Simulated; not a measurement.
**Pairs of forms: r2SCAN from PBE**

Each row is the energy of the first form less that of the second, per atom. Values in meV/atom. Rows that turn metallic or change their spin order or moment between the two levels are left out.

Plane-wave PAW calculations with the program, its default PAW set, cutoff 420 eV, 500 eV for r2SCAN. The structures are at rest with PBE+D3(BJ); other levels are single points on them. Neutral cells; Fermi-Dirac smearing of at most 0.10 eV in the solids, energies taken to zero width. The lattices are those relaxed with PBE+D3(BJ), so at other levels the solids can be strained, which adds to the spread. A dispersion term (D3(BJ), or D4 for r2SCAN) was computed beside these levels and is taken off wherever the name lacks it. Nuclei at rest; no vibrational terms. The runs are scalar-relativistic, without spin-orbit coupling. † marks rows with a model cell or a structure that isn't matched here to a measured phase.
- No phonons were computed, so the higher form may be unstable once its symmetry is let go (row 1; row 2; row 3; row 4; row 5; row 6; row 7).
- A relaxation starts from a structure prepared with the learned potential CHGNet (row 2).
- A relaxation runs on a coarser mesh than the energies (row 2).

```tsv
system	spin state with PBE	PBE	r2SCAN
1. C (Pnma) less C (graphite) †	solids without spin	276	[?]
2. C (Pm-3n) less C (graphite) †	solids without spin	227	250
3. C (P4₂/ncm) less C (graphite) †	solids without spin	230	230
4. C (P4₁2₁2) less C (graphite) †	solids without spin	1010	1048
5. Sb (diamond) less Sb (R-3m) †	solids without spin	304	375
6. C (Ibam) less C (graphite) †	solids without spin	1080	1121
7. Al (P6/mmm) less Al (fcc) †	solids without spin	497	550
8. C (graphite) less C (diamond)	solids without spin	-122	-110
```

Question: Fit a straight line of the r2SCAN value against the PBE value to the complete rows and predict the withheld entry. Take the line through the origin.

Answer: With x = the PBE value and y = the r2SCAN value, the seven complete rows give Σx = 3226, Σy = 3464, Σx² = 2645238, Σxy = 2779580. A row's sign hangs on the direction in which it is written, so the line goes through the origin, with slope b = Σxy/Σx² = 1.051. The fitted rows themselves scatter about the line by 26 meV/atom (root mean square; median size 14), most for row 5 (55). For row 1, x = 276 gives y = (1.051) × (276) = 290 meV/atom. The run itself gives 279 meV/atom, so the line misses by 11 meV/atom.
